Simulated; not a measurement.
A model phase of Ti2Si is hexagonal.

Simulated powder pattern, Cu Kα, λ = 1.54184 Å (kinematic, ideal powder, no thermal factors, no anomalous dispersion; the 18 strongest lines at most, above 1 %, up to 2θ = 90°):

```
2θ (°)  I/Imax (%)
------  ----------
23.13          2.6
28.65          9.3
33.73          3.1
40.63          100
41.30           91
50.47          1.6
53.80          4.6
57.26          1.0
59.32           28
66.71          1.1
70.93          5.5
73.93           15
74.39           27
83.77          1.3
85.09           20
87.95          9.2
```

Task: Assign Miller indices and find the cell.

Result: Centring P, a = b = 4.441 Å, c = 5.315 Å, α = β = 90.00°, γ = 120.00°. Lines: 23.13° (1 0 -1 0), 28.65° (1 0 -1 1), 33.73° (0002), 40.63° (1 1 -2 0), 41.30° (1 0 -1 2), 50.47° (2 0 -2 1), 53.80° (1 1 -2 2), 57.26° (1 0 -1 3), 59.32° (2 0 -2 2), 66.71° (2 1 -3 1), 70.93° (0004), 73.93° (3 0 -3 0), 74.39° (2 1 -3 2), 83.77° (3 0 -3 2), 85.09° (1 1 -2 4), 87.95° (2 2 -4 0). The structure behind the pattern has space group P6₃/mmc (No. 194); the lines alone need not fix it.

Cell and atoms are relaxed ones (PBE, not spin-polarised, no dispersion term). These elements were put into this structure type; it need not be a real phase. By spglib and pymatgen, symprec 0.01 Å.
